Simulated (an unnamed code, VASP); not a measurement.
**Cross-check of SiNi4Ge3 (random alloy of the MnP-type NiSi-NiGe line, x = 0.75) between VASP and the unnamed code**

Aim: how closely do two programs agree when they are given the same cell, functional and k mesh? Of the first pair: The structure shown is the start of the unnamed-code relaxation below; VASP solves that cell, so the two are compared at the walk's first step.

Method: plane waves, with VASP 6.6.1 beside it; PBE, in the unnamed code.

### Step 1. The starting structure

The cell holds 64 atoms: 32 Ni, 8 Si and 24 Ge. Cell: a = 10.725 Å, b = 6.865 Å, c = 11.590 Å, α = 90.0°, β = 90.0°, γ = 90.0°. It derives from SiNi (MnP-type NiSi-NiGe), repeated 2×2×2. MnP-type NiSi-NiGe: 64 atoms, 24 of 32 Si sites given to Ge at random, cell and internal coordinates interpolated linearly between the end members (Vegard's rule); (so at first; earlier steps may have moved the atoms), displaced by a Gaussian of 0.02 A. Lattice constants are starting values near those of PBE.

### Step 2. The unnamed code: relaxation, PBE

The unnamed code runs on its default PAW (the set named soft_2) files.

The two programs are compared at the cell with which this relaxation starts, whose forces are those of its first step.

input.yaml

```yaml
crystal:
  lattice:
    - [10.725, 0.0, 0.0]
    - [0.0, 6.865, 0.0]
    - [0.0, 0.0, 11.59]
  atoms:
    - { symbol: Ni, position: [0.00693, 0.12322, 0.09284] }
    - { symbol: Ni, position: [0.2441, 0.37752, 0.33978] }
    - { symbol: Ni, position: [0.49935, 0.37278, 0.4068] }
    - { symbol: Ni, position: [0.25343, 0.12926, 0.15269] }
    - { symbol: Si, position: [0.0889, 0.12388, 0.29526] }
    - { symbol: Ge, position: [0.15845, 0.3745, 0.04179] }
    - { symbol: Ge, position: [0.41058, 0.3767, 0.2048] }
    - { symbol: Si, position: [0.34163, 0.12763, 0.45757] }
    - { symbol: Ni, position: [0.00558, 0.12301, 0.59354] }
    - { symbol: Ni, position: [0.24435, 0.37422, 0.84467] }
    - { symbol: Ni, position: [0.49481, 0.37384, 0.90506] }
    - { symbol: Ni, position: [0.25232, 0.12304, 0.65623] }
    - { symbol: Si, position: [0.08742, 0.12568, 0.79616] }
    - { symbol: Ge, position: [0.16188, 0.37444, 0.54177] }
    - { symbol: Si, position: [0.40911, 0.37993, 0.70679] }
    - { symbol: Ge, position: [0.33831, 0.12556, 0.96032] }
    - { symbol: Ni, position: [0.00412, 0.6268, 0.09427] }
    - { symbol: Ni, position: [0.24544, 0.87167, 0.34315] }
    - { symbol: Ni, position: [0.49571, 0.87671, 0.4077] }
    - { symbol: Ni, position: [0.25564, 0.62583, 0.15778] }
    - { symbol: Ge, position: [0.08809, 0.62865, 0.29419] }
    - { symbol: Si, position: [0.15994, 0.87642, 0.04317] }
    - { symbol: Ge, position: [0.41261, 0.87943, 0.21047] }
    - { symbol: Ge, position: [0.3369, 0.62079, 0.45583] }
    - { symbol: Ni, position: [0.0042, 0.62755, 0.59429] }
    - { symbol: Ni, position: [0.24233, 0.87411, 0.84518] }
    - { symbol: Ni, position: [0.49653, 0.87722, 0.90587] }
    - { symbol: Ni, position: [0.25353, 0.62554, 0.65696] }
    - { symbol: Ge, position: [0.08987, 0.62535, 0.79214] }
    - { symbol: Ge, position: [0.1612, 0.87535, 0.54525] }
    - { symbol: Si, position: [0.41274, 0.87554, 0.70605] }
    - { symbol: Ge, position: [0.33831, 0.62623, 0.95683] }
    - { symbol: Ni, position: [0.50326, 0.12513, 0.09268] }
    - { symbol: Ni, position: [0.7474, 0.3737, 0.34586] }
    - { symbol: Ni, position: [0.99685, 0.37673, 0.40436] }
    - { symbol: Ni, position: [0.75422, 0.12716, 0.1546] }
    - { symbol: Ge, position: [0.589, 0.1251, 0.29093] }
    - { symbol: Ge, position: [0.66109, 0.37747, 0.04182] }
    - { symbol: Ge, position: [0.91115, 0.37118, 0.20663] }
    - { symbol: Ge, position: [0.83649, 0.12827, 0.45741] }
    - { symbol: Ni, position: [0.50385, 0.12274, 0.59595] }
    - { symbol: Ni, position: [0.74977, 0.36959, 0.84588] }
    - { symbol: Ni, position: [0.99914, 0.37598, 0.90418] }
    - { symbol: Ni, position: [0.75551, 0.12447, 0.65521] }
    - { symbol: Ge, position: [0.58721, 0.1266, 0.79467] }
    - { symbol: Ge, position: [0.65934, 0.37652, 0.54133] }
    - { symbol: Ge, position: [0.912, 0.37514, 0.70638] }
    - { symbol: Ge, position: [0.83931, 0.12753, 0.95799] }
    - { symbol: Ni, position: [0.50489, 0.6254, 0.09388] }
    - { symbol: Ni, position: [0.74725, 0.87568, 0.34493] }
    - { symbol: Ni, position: [0.99552, 0.86791, 0.40804] }
    - { symbol: Ni, position: [0.75798, 0.62629, 0.15608] }
    - { symbol: Si, position: [0.58925, 0.62465, 0.29333] }
    - { symbol: Si, position: [0.65841, 0.87349, 0.04158] }
    - { symbol: Ge, position: [0.91096, 0.87414, 0.20755] }
    - { symbol: Ge, position: [0.83917, 0.62787, 0.45707] }
    - { symbol: Ni, position: [0.50799, 0.61948, 0.59263] }
    - { symbol: Ni, position: [0.74778, 0.88237, 0.84332] }
    - { symbol: Ni, position: [0.99618, 0.87434, 0.90855] }
    - { symbol: Ni, position: [0.75336, 0.62698, 0.6557] }
    - { symbol: Ge, position: [0.58713, 0.62591, 0.79417] }
    - { symbol: Ge, position: [0.66291, 0.87468, 0.54223] }
    - { symbol: Ge, position: [0.91155, 0.8757, 0.70718] }
    - { symbol: Ge, position: [0.83936, 0.62838, 0.95734] }
kpoints:
  mp_grid: { grid: [2, 3, 2] }
hamiltonian:
  xc: pbe
scf:
  occupations: { method: fermi_dirac, width: 0.1 }
output:
  forces: true
relax:
  f_tol: 0.04
  max_steps: 150
  cell: {}
```

On the command line:

```
$ dft run input.yaml --threads 11 --pin off --max-ram 102400MiB --backend cuda --events-out ev --progress --plain --runs-dir out
```

Numbers of over 12 decimals in the logs are rounded to 6 here.

Log:

```text
Engine: dft, x86_64-unknown-linux-gnu
Pseudopotentials: kind: paw
Pseudopotential: Ni, paw, valence charge 18, recommended cutoff 420 eV (normal), Ni.paw
Pseudopotential: Si, paw, valence charge 4, recommended cutoff 420 eV (normal), Si.paw
Pseudopotential: Ge, paw, valence charge 14, recommended cutoff 420 eV (normal), Ge.paw
Functional definition: PBE
  parameter kappa = 0.804
  parameter beta = 0.066725
  exchange = pbe_x(kappa = kappa, mu = beta*pi^2/3)
  correlation = pbe_c(beta = beta)
device memory: the entry about to start is reckoned to put 32.1 GiB on a device that reports 78.6 GiB free
GPU FFT provider: cuFFT
GPU libraries: cuBLAS 13.8.2, cuFFT 12.4.0, cuSOLVER 12.3.4
Crystal: 64 atoms, lattice volume = 853.338 Å³
Basis set: ecut = 420 eV, 16695 PW (Γ), exchange–correlation on 144×96×160 points (8 copies of the dense FFT grid, shifted against one another)
Bands: 567, of which v1, the nominal top of the filled ones, is band 472 counted from 1 (471 counted from 0)
Symmetry: 1 space group operations
Space group: P1 (ITA 1), of the structure as read, at distance tolerance 9.5e-5 Å
k-points: 8 of 12 (time reversal used)
Non-local potential: Ni, projectors of the file, l = 0: 3, l = 1: 2, l = 2: 3, l = 3: 1
Non-local potential: Si, projectors of the file, l = 0: 2, l = 1: 2, l = 2: 2
Non-local potential: Ge, projectors of the file, l = 0: 2, l = 1: 2, l = 2: 3, l = 3: 1
PAW form: soft (Blöchl's): semilocal exchange-correlation on the pseudo side does not see the compensation charge
PAW one-centre angular grid: Ni, 590 points (default); XC on 64 Gauss nodes
PAW one-centre angular grid: Si, 110 points (default); XC on 64 Gauss nodes
PAW one-centre angular grid: Ge, 590 points (default); XC on 64 Gauss nodes
Initial density: superposition of atomic densities (neutral atoms: chi_scale 0, normalization atom), corrected by the library's trained network
Initial wavefunctions: pseudopotential atomic-orbital guess
GPU buffer pool allocated for 276480 grid points (all kernels)
GPU transforms: local potential and band sums: pruned to the plane-wave sphere, on 72×45×80
Functional: x = pbe(κ = 0.804, μ = 0.219515), c = pbe(β = 0.066725)
SCF iter   1: F=—  HF=-295058.608299 eV  |F-HF|=—  |Δ(HF+E_count)|=         —  Δρ=3.74e-3  dr2=6.75e-2  ethr=1.77e-3  ⟨swp⟩=5.0  Hψ=15341  notcnv=0  defer=134
preconditioner: auto → Kerker (q_TF=auto, 2.775 Å⁻¹)  [metal: Δε(μ)=0.004 eV  Ē_g=14.925 eV  σ=0.100 eV  W_gap=0.01  n_scr=304 (ndim 8)  ℏωp=33.3 eV  f_vac=0.000  D(μ)=15.37/eV (n_scr^D=74)]
SCF iter   2: F=—  HF=-295058.603731 eV  |F-HF|=—  |Δ(HF+E_count)|=   4.57e-3  Δρ=1.79e-3  dr2=2.40e-2  ethr=7.15e-6  ⟨swp⟩=2.0  Hψ=7661  notcnv=0  defer=179
SCF iter   3: F=—  HF=-295058.608590 eV  |F-HF|=—  |Δ(HF+E_count)|=   4.86e-3  Δρ=4.22e-4  dr2=4.47e-3  ethr=2.55e-6  ⟨swp⟩=1.6  Hψ=4141  notcnv=0  defer=179
SCF iter   4: F=—  HF=-295058.613346 eV  |F-HF|=—  |Δ(HF+E_count)|=   4.76e-3  Δρ=1.54e-4  dr2=6.64e-4  ethr=4.74e-7  ⟨swp⟩=1.5  Hψ=4136  notcnv=0  defer=179
SCF iter   5: F=—  HF=-295058.603045 eV  |F-HF|=—  |Δ(HF+E_count)|=   1.03e-2  Δρ=6.84e-5  dr2=1.26e-4  ethr=7.03e-8  ⟨swp⟩=2.0  Hψ=6517  notcnv=0  defer=179
SCF iter   6: F=—  HF=-295058.609808 eV  |F-HF|=—  |Δ(HF+E_count)|=   6.76e-3  Δρ=3.81e-5  dr2=2.62e-5  ethr=1.33e-8  ⟨swp⟩=2.0  Hψ=6721  notcnv=0  defer=179
SCF iter   7: F=—  HF=-295058.609874 eV  |F-HF|=—  |Δ(HF+E_count)|=   6.62e-5  Δρ=1.32e-5  dr2=2.88e-6  ethr=2.78e-9  ⟨swp⟩=2.0  Hψ=6221  notcnv=0  defer=179
SCF iter   8: F=—  HF=-295058.609874 eV  |F-HF|=—  |Δ(HF+E_count)|=   7.83e-7  Δρ=6.06e-6  dr2=3.75e-7  ethr=3.05e-10  ⟨swp⟩=2.0  Hψ=6878  notcnv=0  defer=179
SCF iter   9: F=—  HF=-295058.609874 eV  |F-HF|=—  |Δ(HF+E_count)|=   6.80e-8  Δρ=2.36e-6  dr2=1.40e-7  ethr=1.06e-11  ⟨swp⟩=4.0  Hψ=14290  notcnv=0
SCF iter  10: F=-295058.609874 eV  HF=-295058.609874 eV  |F-HF|=2.00e-8  |Δ(HF+E_count)|=   1.47e-8  Δρ=1.36e-6  dr2=2.00e-8  ethr=1.06e-11  ⟨swp⟩=3.0  Hψ=12133  notcnv=0
SCF 1 converged in 10 iterations: F = -295058.609874 eV  dr2 = 2.00e-8
  greatest PAW one-centre occupation: 1.001 electrons in one spin orbital (limit 2), on the Ni atom at site 41 (counted from 0), in its partial waves of l = 1
relax step   1: F+E_penalty+E_count = -295058.60987361 eV  Δ(F+E_penalty+E_count) = +0.000e0 eV  max|allowed force component| = 1.005e0 eV/Å  Δτ_max = 0.0000 Å  P = -0.117 GPa  Ω = 853.338 Å³  (10 SCF iters, dr2 threshold 1.00e-7 eV, accepted)
device memory: the entry about to start is reckoned to put 30.9 GiB (of the 32.1 GiB reckoned in all, the device holds 1.1 GiB already) on a device that reports 77.4 GiB free
GPU FFT provider: cuFFT
GPU libraries: cuBLAS 13.8.2, cuFFT 12.4.0, cuSOLVER 12.3.4
Crystal: 64 atoms, lattice volume = 854.994 Å³
[...]
--- Relaxed structure (5 steps of the walk, 5 accepted, 1 SCFs on fresh bases) ---
  F+E_penalty+E_count = -295059.89667524 eV   max|allowed force component| = 3.731e-3 eV/Å   (the final SCF, on the basis selected at the relaxed cell)
  cell:  # Å, volume = 854.5036 Å³
    - [10.802108, 0.000206706, 0.00133094]
    - [0.000132311, 6.775148, 0.000830466]
    - [0.00143829, 0.00140205, 11.675799]
  atoms:
    - { symbol: Ni, position: [0.00714953, 0.117684, 0.096324] }
    - { symbol: Ni, position: [0.247601, 0.355221, 0.345249] }
    - { symbol: Ni, position: [0.495405, 0.376682, 0.404251] }
    - { symbol: Ni, position: [0.248065, 0.117413, 0.156078] }
    - { symbol: Si, position: [0.091538, 0.124897, 0.288582] }
    - { symbol: Ge, position: [0.155744, 0.375299, 0.042794] }
    - { symbol: Ge, position: [0.405503, 0.375406, 0.205797] }
    - { symbol: Si, position: [0.345439, 0.125559, 0.461696] }
    - { symbol: Ni, position: [0.00528551, 0.124455, 0.596470] }
    - { symbol: Ni, position: [0.248585, 0.367739, 0.841016] }
    - { symbol: Ni, position: [0.494033, 0.375653, 0.902933] }
    - { symbol: Ni, position: [0.258589, 0.125059, 0.659072] }
    - { symbol: Si, position: [0.096157, 0.125587, 0.787915] }
    - { symbol: Ge, position: [0.158926, 0.372678, 0.542777] }
    - { symbol: Si, position: [0.405617, 0.375368, 0.709736] }
    - { symbol: Ge, position: [0.343525, 0.123442, 0.960837] }
    - { symbol: Ni, position: [0.00668486, 0.633774, 0.093179] }
    - { symbol: Ni, position: [0.246676, 0.894623, 0.346554] }
    - { symbol: Ni, position: [0.495184, 0.874516, 0.405424] }
    - { symbol: Ni, position: [0.250810, 0.634556, 0.152308] }
    - { symbol: Ge, position: [0.097896, 0.625348, 0.294427] }
    - { symbol: Si, position: [0.158013, 0.876673, 0.039401] }
    - { symbol: Ge, position: [0.406629, 0.875992, 0.210196] }
    - { symbol: Ge, position: [0.341740, 0.624740, 0.454799] }
    - { symbol: Ni, position: [0.0061098, 0.626254, 0.595058] }
    - { symbol: Ni, position: [0.246970, 0.882998, 0.842844] }
    - { symbol: Ni, position: [0.498452, 0.874962, 0.906010] }
    - { symbol: Ni, position: [0.258474, 0.625431, 0.657956] }
    - { symbol: Ge, position: [0.096703, 0.624691, 0.793091] }
    - { symbol: Ge, position: [0.159587, 0.877869, 0.543042] }
    - { symbol: Si, position: [0.405738, 0.875307, 0.711271] }
    - { symbol: Ge, position: [0.342923, 0.627638, 0.957108] }
    - { symbol: Ni, position: [0.506610, 0.118030, 0.092878] }
    - { symbol: Ni, position: [0.743353, 0.387131, 0.342584] }
    - { symbol: Ni, position: [1.000618, 0.365800, 0.403132] }
    - { symbol: Ni, position: [0.750618, 0.116794, 0.152515] }
    - { symbol: Ge, position: [0.595271, 0.125783, 0.292383] }
    - { symbol: Ge, position: [0.654891, 0.376186, 0.041451] }
    - { symbol: Ge, position: [0.905485, 0.376007, 0.206405] }
    - { symbol: Ge, position: [0.841539, 0.125912, 0.457010] }
    - { symbol: Ni, position: [0.495115, 0.124833, 0.596800] }
    - { symbol: Ni, position: [0.747881, 0.376320, 0.844887] }
    - { symbol: Ni, position: [1.001258, 0.364412, 0.902535] }
    - { symbol: Ni, position: [0.751364, 0.125349, 0.655138] }
    - { symbol: Ge, position: [0.591543, 0.126012, 0.790582] }
    - { symbol: Ge, position: [0.652789, 0.377346, 0.542792] }
    - { symbol: Ge, position: [0.907433, 0.373517, 0.708411] }
    - { symbol: Ge, position: [0.844071, 0.123043, 0.959326] }
    - { symbol: Ni, position: [0.505950, 0.632738, 0.095585] }
    - { symbol: Ni, position: [0.742103, 0.864367, 0.344166] }
    - { symbol: Ni, position: [1.000437, 0.884780, 0.404460] }
    - { symbol: Ni, position: [0.746367, 0.633546, 0.156245] }
    - { symbol: Si, position: [0.589902, 0.625756, 0.290665] }
    - { symbol: Si, position: [0.656663, 0.874445, 0.038698] }
    - { symbol: Ge, position: [0.906122, 0.874546, 0.211104] }
    - { symbol: Ge, position: [0.847917, 0.625105, 0.458944] }
    - { symbol: Ni, position: [0.495681, 0.625986, 0.599237] }
    - { symbol: Ni, position: [0.745192, 0.874084, 0.847167] }
    - { symbol: Ni, position: [1.005162, 0.885522, 0.905711] }
    - { symbol: Ni, position: [0.753641, 0.625524, 0.656412] }
    - { symbol: Ge, position: [0.591700, 0.624602, 0.790652] }
    - { symbol: Ge, position: [0.653305, 0.873626, 0.543080] }
    - { symbol: Ge, position: [0.907195, 0.877211, 0.710617] }
    - { symbol: Ge, position: [0.846658, 0.627152, 0.958893] }
```

The job ended after 13 s (1 × NVIDIA H100 80GB HBM3 with 11 threads of AMD EPYC 7R13 (Zen 3), shared host; peak memory 1.5 GiB).

(Continued in part 2 of 2.)

[Lines on the potential files, build, host, timing and source positions are cut from VASP's logs without a mark.]

[Logs are printed without paths, hosts, clocks, repeated set-up lines and the standing remarks that a program may print on its own settings, such as how far it seeks lower states.]

[Hosts, paths, dates, database ids (printed as entryN), source tags and the programs' standing remarks are cut or masked in the printed files.]

[VASP runs that did not converge can be left out without a line of their own.]
